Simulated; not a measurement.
# Gap against volume in P2_1/m (COD entry) LaCN2Cl, displaced supercell (120 atoms)

The cell holds 120 atoms: 24 La, 24 C, 48 N and 24 Cl. Its edges and angles: a = 10.743 Å, b = 12.124 Å, c = 15.295 Å, α = 90.0°, β = 100.2°, γ = 90.0°. It derives from LaCN2Cl (P2_1/m, COD entry), repeated 2×3×2. The starting structure: P2_1/m (COD entry) LaCN2Cl (cell 5.33, 4.03, 7.545, 90, 100.8, 90), 2 x 3 x 2 conventional cells, biaxial (x, y) strain +2 %; every coordinate displaced by a Gaussian of 0.03 Å.

Calculated with an electronic-structure code: Kohn-Sham DFT, PBE, PAW (set soft_2), plane waves; cutoff 420 eV, Γ point, fixed occupations. The relaxed cell was scaled evenly and the atoms were relaxed at each volume. The gap is that between the highest filled and the lowest empty Kohn-Sham level on the run's k-points.

| volume (Å³/atom) | gap (eV) |
| --- | --- |
| 14.704 | 3.340 |
| 15.358 | 3.316 |
| 15.848 | 3.284 |
| 16.338 | 3.209 |
| 16.828 | ? |
| 17.318 | 3.037 |

**Question.** Fit a straight line in ln V to the rows given and interpolate to the withheld row.

Worked fit:

A volume deformation potential makes the spacing linear in u = ln(V/V0), with V0 = 16.338 Å³ the relaxed volume; v is the spacing.

```
u = ln(V/V0)  v (eV)
   -0.105361  3.3404
  -0.0618760   3.316
  -0.0304586  3.2836
           0  3.2094
   0.0582691  3.0372
```

With n = 5: mean u = -0.0278853, mean v = 3.23732, Σ(u − ū)² = 0.015365, Σ(u − ū)(v − v̄) = -0.028799. Slope b = -0.028799 / 0.015365 = -1.8744; intercept a = v̄ − b ū = 3.1851.

At the withheld volume u = 0.02956, and v = a + b u.

Prediction at 16.828: 3.130 eV. The run gave 3.126 eV, so the fit is high by 0.0036 eV (0.12 % of the value).

The rows follow a line only loosely (correlation 0.96 in size over all rows, under the 0.97 asked here), so the slope of -1.87 eV is a mean trend and no deformation potential. Among the rows given, the largest miss of the fit is at 14.704, by 0.042 eV (14 % of the range of the table).

Limits: The table spans 16 % in volume, wide for a linear law. Semilocal functionals tend to put gaps under measured ones. Only the Γ point is sampled. The mesh needn't hold the band edges. Spin–orbit coupling is left out, which matters for the levels of the heavy elements.

Measured cost of this study's runs, whether or not they are used above (PBE, LaCN2Cl, 120 atoms, k-mesh 1×1×1, cutoff 420 eV), all on 4 threads of Intel Xeon Platinum 8488C (Sapphire Rapids), shared host:

| run | runs | wall time |
| --- | --- | --- |
| SCF and DOS | 1 | 36 s |
| relaxation of atoms | 5 | 93 s to 2.5 min each |

[Logs are printed without paths, hosts, clocks, repeated set-up lines and the standing remarks that a program may print on its own settings, such as how far it seeks lower states.]

[Hosts, paths, dates, database ids (printed as entryN), source tags and the programs' standing remarks are cut or masked in the printed files.]
